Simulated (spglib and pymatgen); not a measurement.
Simulated powder pattern, Cu Kα1, λ = 1.54056 Å (kinematic, ideal powder, no thermal factors, no anomalous dispersion; the 14 strongest lines at most, above 1 %, up to 2θ = 90°):

| 2θ (°) | I/Imax (%) |
|---|---|
| 30.28 | 25 |
| 36.96 | 54 |
| 37.42 | 100 |
| 39.11 | 63 |
| 40.31 | 33 |
| 44.44 | 35 |
| 44.95 | 24 |
| 47.27 | 16 |
| 48.41 | 38 |
| 49.87 | 13 |
| 64.76 | 16 |
| 67.80 | 19 |
| 73.57 | 22 |
| 80.65 | 16 |

Problem. Pick the candidate that matches the pattern.
A) Ba(PRh)2, I4/mmm (No. 139), a = b = 3.9501 Å, c = 12.7909 Å, α = β = γ = 90.00°
B) NbPRh, Pnma (No. 62), a = 6.3733 Å, b = 3.7577 Å, c = 7.1615 Å, α = β = γ = 90.00°
C) Ca(PRh)2, I4/mmm (No. 139), a = b = 4.0156 Å, c = 9.6674 Å, α = β = γ = 90.00°
D) NbCrP, Pnma (No. 62), a = 6.2885 Å, b = 3.5361 Å, c = 7.4214 Å, α = β = γ = 90.00°

Solution. B, NbPRh, Pnma (No. 62), a = 6.3733 Å, b = 3.7577 Å, c = 7.1615 Å, α = β = γ = 90.00°

Other candidates: Ba(PRh)2, DFT-relaxed, Materials Project mp-8583; Ca(PRh)2, DFT-relaxed, Materials Project mp-8580; NbCrP, DFT-relaxed, Materials Project mp-20144.

The structure is the DFT-relaxed one (GGA, GGA+U or r2SCAN) of Materials Project entry mp-1101948. Analysis: spglib and pymatgen, 0.01 Å.
